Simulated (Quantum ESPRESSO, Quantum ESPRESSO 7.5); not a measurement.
# 1T-SnTe2, 1 layer: a series in biaxial strain

Aim: how the results for 1T-SnTe2, 1 layer change with biaxial strain.

Method: plane-wave DFT, PBE, GBRV ultrasoft pseudopotentials, in Quantum ESPRESSO 7.5.

This is a report of a sequence of runs, with most program output left out.

## Step 1: Set-up

The cell holds 3 atoms: 2 Te and 1 Sn. Its edges and angles: a = 3.785 Å, b = 3.785 Å, c = 18.002 Å, α = 90.0°, β = 90.0°, γ = 120.0°. It derives from SnTe2. Vacuum lies along c.

Set-up: Cell and atoms are first relaxed; each strained cell is then held and the atoms relax in it. A periodic run with 15 Å of vacuum in the starting cell gives the vacuum levels, and bands follow along a path.

Members -2, -1, 0, 1 and 2 took the same steps and show in the table alone.

## Step 2: Variable-cell relaxation of the reference

What the set-up leaves free in this member is relaxed.

File ref.relax.in:

```
&control
  prefix = 'ref.relax'
  outdir = './out'
  pseudo_dir = './pseudo'
  nstep = 80
  forc_conv_thr = 0.0004
  calculation = 'vc-relax'
  etot_conv_thr = 1e-06
/
&system
  ibrav = 0
  nat = 3
  ntyp = 2
  ecutwfc = 50
  ecutrho = 250
  occupations = 'smearing'
  smearing = 'fd'
  degauss = 0.004
/
&electrons
  conv_thr = 1e-09
  mixing_beta = 0.4
  electron_maxstep = 120
  mixing_mode = 'plain'
/
&ions
/
&cell
  cell_dofree = '2Dxy'
  press_conv_thr = 0.3
/
ATOMIC_SPECIES
  Te  127.6000  te_pbe_v1.uspp.F.UPF
  Sn  118.7100  sn_pbe_v1.4.uspp.F.UPF
CELL_PARAMETERS angstrom
  3.78455300000000 0.00000000000000 0.00000000000000
  -1.89227650000000 3.27751903996861 0.00000000000000
  0.00000000000000 0.00000000000000 18.00234610267615
ATOMIC_POSITIONS crystal
  Te  0.666666666700 0.333333333300 0.416612365812
  Sn  0.000000000000 0.000000000000 0.500000000000
  Te  0.333333333300 0.666666666700 0.583387634188
K_POINTS automatic
  12 12 1 0 0 0
```

Launch:

```bash
OMP_NUM_THREADS=1 mpirun -n 4 pw.x -nk 4 -in ref.relax.in > ref.relax.out
```

The job ended after 4.4 min (4 MPI ranks of Arm Neoverse V1, shared host; peak memory 0.7 GiB).

The steps of the relaxation:

```
step  energy less that of the first step (eV)  largest force (eV/Å)  volume (Å³)
   1                                   0.0000                5.1719       223.30
   2                                  -1.2577                2.9781       231.24
   3                                  -1.9784                1.1586       240.42
   4                                  -2.1770                0.2179       247.67
   5                                  -2.2018                0.0812       251.20
   6                                  -2.2062                0.1626       252.91
   7                                  -2.2113                0.2111       255.19
   8                                  -2.2173                0.2153       257.70
   9                                  -2.2255                0.1566       261.50
  10                                  -2.2291                0.0527       263.93
  11                                  -2.2295                0.0134       263.64
  12                                  -2.2296                0.0008       263.18
  13                                  -2.2296                0.0002       263.10
  14                                  -2.2884                0.0001       263.10
```

```
cell as run  before  after  change
      a (Å)   3.785  4.108  +8.5 %
      b (Å)   3.785  4.108  +8.5 %
```

The atoms that moved most (Å, along periodic axes as changes of fractional coordinates times the final cell, across vacuum about the mean position):

```
atom     dx     dy      dz  length
 Te1  0.000  0.000  -0.290   0.290
 Te3  0.000  0.000   0.290   0.290
```

Final coordinates:

```cif
data_structure
_symmetry_space_group_name_H-M 'P 1'
_symmetry_Int_Tables_number 1
_cell_length_a 4.1080
_cell_length_b 4.1080
_cell_length_c 18.0023
_cell_angle_alpha 90.000
_cell_angle_beta 90.000
_cell_angle_gamma 120.000
_cell_volume 263.10
loop_
_atom_site_label
_atom_site_type_symbol
_atom_site_fract_x
_atom_site_fract_y
_atom_site_fract_z
_atom_site_occupancy
Te1 Te 0.66667 0.33333 0.40049 1
Sn2 Sn 0.00000 0.00000 0.50000 1
Te3 Te 0.33333 0.66667 0.59951 1
```

 The last row is no step: it is a fresh SCF in the final cell with a new plane-wave basis, -59 meV from the row before.

Numbers from this step:

* free energy: -2887.9424 eV
* energy at zero smearing: -2887.9355 eV
* Fermi energy: -0.7833 eV

## Step 3: Relaxing the ions, -4 %

File m0.relax.in:

```
&control
  prefix = 'm0.relax'
  outdir = './out'
  pseudo_dir = './pseudo'
  nstep = 40
  forc_conv_thr = 0.0003
  calculation = 'relax'
  tstress = .true.
/
&system
  ibrav = 0
  nat = 3
  ntyp = 2
  ecutwfc = 50
  ecutrho = 250
  occupations = 'smearing'
  smearing = 'fd'
  degauss = 0.002
/
&electrons
  conv_thr = 1e-09
  mixing_beta = 0.4
  electron_maxstep = 120
  mixing_mode = 'plain'
/
&ions
/
ATOMIC_SPECIES
  Te  127.6000  te_pbe_v1.uspp.F.UPF
  Sn  118.7100  sn_pbe_v1.4.uspp.F.UPF
CELL_PARAMETERS angstrom
  3.94368990816000 0.00000000000000 0.00000000000000
  -1.97184495456000 3.41533564512000 0.00000000000000
  0.00000000000000 0.00000000000000 18.00234610300000
ATOMIC_POSITIONS crystal
  Te  0.666666666700 0.333333333300 0.400489318000
  Sn  0.000000000000 0.000000000000 0.500000000000
  Te  0.333333333300 0.666666666700 0.599510682000
K_POINTS automatic
  12 12 1 0 0 0
```

Launch:

```bash
OMP_NUM_THREADS=1 mpirun -n 4 pw.x -nk 4 -in m0.relax.in > m0.relax.out
```

The job ended after 1.7 min (4 MPI ranks; peak memory 0.71 GiB; 6.8 min of CPU time).

Step by step:

```
step  energy less that of the first step (eV)  largest force (eV/Å)
   1                                   0.0000                0.4652
   2                                  -0.0082                0.3886
   3                                  -0.0155                0.3061
   4                                  -0.0232                0.1829
   5                                  -0.0275                0.0011
   6                                  -0.0275                0.0000
```

The atoms that moved most (Å):

```
atom     dx     dy      dz  length
 Te1  0.000  0.000  -0.059   0.059
 Te3  0.000  0.000   0.059   0.059
```

Final coordinates:

```cif
data_structure
_symmetry_space_group_name_H-M 'P 1'
_symmetry_Int_Tables_number 1
_cell_length_a 3.9437
_cell_length_b 3.9437
_cell_length_c 18.0023
_cell_angle_alpha 90.000
_cell_angle_beta 90.000
_cell_angle_gamma 120.000
_cell_volume 242.47
loop_
_atom_site_label
_atom_site_type_symbol
_atom_site_fract_x
_atom_site_fract_y
_atom_site_fract_z
_atom_site_occupancy
Te1 Te 0.66667 0.33333 0.39720 1
Sn2 Sn 0.00000 0.00000 0.50000 1
Te3 Te 0.33333 0.66667 0.60280 1
```

The relaxation lowers the energy by 9 meV an atom.

Numbers from this step:

| Item | Value |
| --- | --- |
| free energy | -2887.8256 eV |
| energy at zero smearing | -2887.8237 eV |
| Fermi energy | -0.1271 eV |

## Step 4: SCF with pw.x, -4 %

The self-consistent run of this member.

File m0.scf.in:

```
&control
  prefix = 'm0.scf'
  outdir = './out'
  pseudo_dir = './pseudo'
  calculation = 'scf'
  tprnfor = .true.
/
&system
  ibrav = 0
  nat = 3
  ntyp = 2
  ecutwfc = 40
  ecutrho = 200
  occupations = 'smearing'
  smearing = 'fd'
  degauss = 0.002
  nbnd = 17
/
&electrons
  conv_thr = 1e-09
  mixing_beta = 0.4
  electron_maxstep = 120
  mixing_mode = 'plain'
/
ATOMIC_SPECIES
  Te  127.6000  te_pbe_v1.uspp.F.UPF
  Sn  118.7100  sn_pbe_v1.4.uspp.F.UPF
CELL_PARAMETERS angstrom
  3.94368990816000 0.00000000000000 0.00000000000000
  -1.97184495456000 3.41533564512000 0.00000000000000
  0.00000000000000 0.00000000000000 18.00234610300000
ATOMIC_POSITIONS crystal
  Te  0.666666666700 0.333333333300 0.397199079500
  Sn  0.000000000000 0.000000000000 0.500000000000
  Te  0.333333333300 0.666666666700 0.602800920500
K_POINTS automatic
  12 12 1 0 0 0
```

Launch:

```bash
OMP_NUM_THREADS=1 mpirun -n 4 pw.x -nk 4 -in m0.scf.in > m0.scf.out
```

Run time: 16 s. Hardware: 4 MPI ranks; peak memory 0.49 GiB; 64 s of CPU time.

Read from the output:

| Item | Value |
| --- | --- |
| free energy | -2887.7395 eV |
| energy at zero smearing | -2887.7376 eV |
| valence top, on the run's zero | 0.06776 eV |
| conduction bottom, on the run's zero | -0.4600 eV |

By band count these two levels touch or overlap: there is no gap, and they are no band edges.

## Step 5: Electrostatic potential, -4 %

plot_num = 11 writes the bare and Hartree potential, from which vacuum levels or, in a crystal, the mean potential are read.

File m0.pot.in:

```
&inputpp
  prefix = 'm0.scf'
  outdir = './out'
  filplot = 'm0.pot.dat'
  plot_num = 11
/
```

Launch:

```bash
OMP_NUM_THREADS=1 mpirun -n 4 pp.x -in m0.pot.in > m0.pot.out
```

Run time: 0.98 s. Hardware: 4 MPI ranks; peak memory 0.1 GiB; 3.6 s of CPU time.

This step gave:

* work function of the upper face: 4.741 eV
* slope of the potential above: 1.79e-4 eV/Å
* upper vacuum line continued to the top atoms, over the Fermi level: 4.740 eV
* work function of the lower face: 4.741 eV
* slope of the potential below: -1.28e-4 eV/Å
* lower vacuum line continued to the bottom atoms, over the Fermi level: 4.740 eV

Electrostatic potential energy of an electron; zero at the Fermi level. Table of potential energy, planar mean by z:

```
z (Å)  potential energy, planar mean (eV)
    0                                4.74
    1                                4.74
    2                                4.74
    3                                4.74
    4                                4.73
    5                                4.61
    6                                2.61
    7                                17.3
    8                               -1.23
    9                               -10.8
   10                               -1.26
   11                                17.3
   12                                2.59
   13                                4.61
   14                                4.73
   15                                4.74
   16                                4.74
   17                                4.74
```

## Step 6: Bands along a path, -4 %

Bands along a path place the edges.

m0.bands.in is the input of step 4 with these lines changed:

```diff
@@ -1,7 +1,6 @@
 &control
-  prefix = 'm0.scf'
+  prefix = 'm0.bands'
   outdir = './out'
   pseudo_dir = './pseudo'
-  calculation = 'scf'
-  tprnfor = .true.
+  calculation = 'bands'
 /
@@ -16,6 +15,6 @@
   degauss = 0.002
-  nbnd = 17
+  nbnd = 19
 /
 &electrons
-  conv_thr = 1e-09
+  conv_thr = 1e-07
   mixing_beta = 0.4
@@ -35,3 +34,7 @@
   Te  0.333333333300 0.666666666700 0.602800920500
-K_POINTS automatic
-  12 12 1 0 0 0
+K_POINTS crystal_b
+4
+  0.0000000000 0.0000000000 0.0000000000 12
+  0.5000000000 0.0000000000 0.0000000000 12
+  0.3333333333 0.3333333333 0.0000000000 12
+  0.0000000000 0.0000000000 0.0000000000 1
```

Launch:

```bash
cp -r out/m0.scf.save out/m0.bands.save
cp out/m0.scf.xml out/m0.bands.xml
OMP_NUM_THREADS=1 mpirun -n 4 pw.x -nk 4 -in m0.bands.in > m0.bands.out
```

Elapsed: 22 s, on 4 MPI ranks; peak memory 0.34 GiB.

This step gave:

```
valence top, on the run's zero : 0.06780 eV
```

Band numbers count within the set of bands kept for display. The electronic bands at the labelled points (eV, zero at the Fermi level; # counts the bands kept):

```
  point     #3     #4     #5     #6     #7    #8    #9   #10
      Γ  -0.28  -0.28   0.17   0.17   1.12  3.05  3.48  3.48
halfway  -2.42  -1.62  -1.47  -0.10   0.81  3.15  4.16  4.19
      M  -3.00  -2.16  -1.62  -0.50  -0.33  2.97  3.27  3.86
halfway  -3.28  -3.10  -1.51  -1.42   0.33  3.35  3.47  4.32
      K  -3.96  -3.87  -1.56  -1.56   0.23  3.46  3.46  4.51
halfway  -3.18  -2.04  -1.33  -0.92   1.27  3.25  3.78  4.60
      Γ  -0.28  -0.28   0.17   0.17   1.12  3.05  3.48  3.48
```

By band count these two levels touch or overlap: there is no gap, and they are no band edges.

## Step 7: Relaxation with pw.x, -3 %

File m1.relax.in:

```
&control
  prefix = 'm1.relax'
  outdir = './out'
  pseudo_dir = './pseudo'
  nstep = 40
  forc_conv_thr = 0.0003
  calculation = 'relax'
  tstress = .true.
/
&system
  ibrav = 0
  nat = 3
  ntyp = 2
  ecutwfc = 50
  ecutrho = 250
  occupations = 'smearing'
  smearing = 'fd'
  degauss = 0.002
/
&electrons
  conv_thr = 1e-09
  mixing_beta = 0.4
  electron_maxstep = 120
  mixing_mode = 'plain'
/
&ions
/
ATOMIC_SPECIES
  Te  127.6000  te_pbe_v1.uspp.F.UPF
  Sn  118.7100  sn_pbe_v1.4.uspp.F.UPF
CELL_PARAMETERS angstrom
  3.98477001137000 0.00000000000000 0.00000000000000
  -1.99238500617000 3.45091205809000 0.00000000000000
  0.00000000000000 0.00000000000000 18.00234610300000
ATOMIC_POSITIONS crystal
  Te  0.666666666700 0.333333333300 0.400489318000
  Sn  0.000000000000 0.000000000000 0.500000000000
  Te  0.333333333300 0.666666666700 0.599510682000
K_POINTS automatic
  12 12 1 0 0 0
```

Launch:

```bash
OMP_NUM_THREADS=1 mpirun -n 4 pw.x -nk 4 -in m1.relax.in > m1.relax.out
```

Elapsed: 1.8 min, on 4 MPI ranks; peak memory 0.77 GiB; 7.3 min of CPU time.

The steps of the relaxation:

```
step  energy less that of the first step (eV)  largest force (eV/Å)
   1                                   0.0000                0.3279
   2                                  -0.0041                0.2751
   3                                  -0.0077                0.2190
   4                                  -0.0117                0.1376
   5                                  -0.0143                0.0183
   6                                  -0.0143                0.0000
```

The atoms that moved most (Å):

```
atom     dx     dy      dz  length
 Te1  0.000  0.000  -0.045   0.045
 Te3  0.000  0.000   0.045   0.045
```

Final coordinates:

```
CELL_PARAMETERS angstrom
3.98477 0.00000 0.00000
-1.99239 3.45091 0.00000
0.00000 0.00000 18.00235
ATOMIC_POSITIONS crystal
Te 0.66667 0.33333 0.39801
Sn 0.00000 0.00000 0.50000
Te 0.33333 0.66667 0.60199
```

The relaxation lowers the energy by 5 meV an atom.

Read from the output:

* free energy: -2887.8720 eV
* energy at zero smearing: -2887.8699 eV
* Fermi energy: -0.2729 eV

## Step 8: Ground state, -3 %

File m1.scf.in:

```
&control
  prefix = 'm1.scf'
  outdir = './out'
  pseudo_dir = './pseudo'
  calculation = 'scf'
  tprnfor = .true.
/
&system
  ibrav = 0
  nat = 3
  ntyp = 2
  ecutwfc = 40
  ecutrho = 200
  occupations = 'smearing'
  smearing = 'fd'
  degauss = 0.002
  nbnd = 17
/
&electrons
  conv_thr = 1e-09
  mixing_beta = 0.4
  electron_maxstep = 120
  mixing_mode = 'plain'
/
ATOMIC_SPECIES
  Te  127.6000  te_pbe_v1.uspp.F.UPF
  Sn  118.7100  sn_pbe_v1.4.uspp.F.UPF
CELL_PARAMETERS angstrom
  3.98477001137000 0.00000000000000 0.00000000000000
  -1.99238500617000 3.45091205809000 0.00000000000000
  0.00000000000000 0.00000000000000 18.00234610300000
ATOMIC_POSITIONS crystal
  Te  0.666666666700 0.333333333300 0.398013826300
  Sn  0.000000000000 0.000000000000 0.500000000000
  Te  0.333333333300 0.666666666700 0.601986173700
K_POINTS automatic
  12 12 1 0 0 0
```

Launch:

```bash
OMP_NUM_THREADS=1 mpirun -n 4 pw.x -nk 4 -in m1.scf.in > m1.scf.out
```

The job ended after 14 s (4 MPI ranks; peak memory 0.5 GiB).

Read from the output:

| Item | Value |
| --- | --- |
| free energy | -2887.7859 eV |
| energy at zero smearing | -2887.7837 eV |
| valence top, on the run's zero | -0.1486 eV |
| conduction bottom, on the run's zero | -0.5929 eV |

By band count these two levels touch or overlap: there is no gap, and they are no band edges.

## Step 9: Relaxation with pw.x, 3 %

File m7.relax.in:

```
&control
  prefix = 'm7.relax'
  outdir = './out'
  pseudo_dir = './pseudo'
  nstep = 40
  forc_conv_thr = 0.0003
  calculation = 'relax'
  tstress = .true.
/
&system
  ibrav = 0
  nat = 3
  ntyp = 2
  ecutwfc = 50
  ecutrho = 250
  occupations = 'smearing'
  smearing = 'fd'
  degauss = 0.002
/
&electrons
  conv_thr = 1e-09
  mixing_beta = 0.4
  electron_maxstep = 120
  mixing_mode = 'plain'
/
&ions
/
ATOMIC_SPECIES
  Te  127.6000  te_pbe_v1.uspp.F.UPF
  Sn  118.7100  sn_pbe_v1.4.uspp.F.UPF
CELL_PARAMETERS angstrom
  4.23125063063000 0.00000000000000 0.00000000000000
  -2.11562531583000 3.66437053591000 0.00000000000000
  0.00000000000000 0.00000000000000 18.00234610300000
ATOMIC_POSITIONS crystal
  Te  0.666666666700 0.333333333300 0.400489318000
  Sn  0.000000000000 0.000000000000 0.500000000000
  Te  0.333333333300 0.666666666700 0.599510682000
K_POINTS automatic
  12 12 1 0 0 0
```

Launch:

```bash
OMP_NUM_THREADS=1 mpirun -n 4 pw.x -nk 4 -in m7.relax.in > m7.relax.out
```

It took 2.1 min on 4 MPI ranks; peak memory 0.84 GiB; 8.5 min of CPU time.

(Continued in part 2 of 2.)

[Logs are printed without paths, hosts, clocks, repeated set-up lines and the standing remarks that a program may print on its own settings, such as how far it seeks lower states.]

[Hosts, paths, dates, database ids (printed as entryN), source tags and the programs' standing remarks are cut or masked in the printed files.]

[Maps of the electrostatic potential energy from the unnamed code leave out the sawtooth potential of an applied field or a dipole correction, so their vacuum need not be flat; planar profiles and work functions include it.]
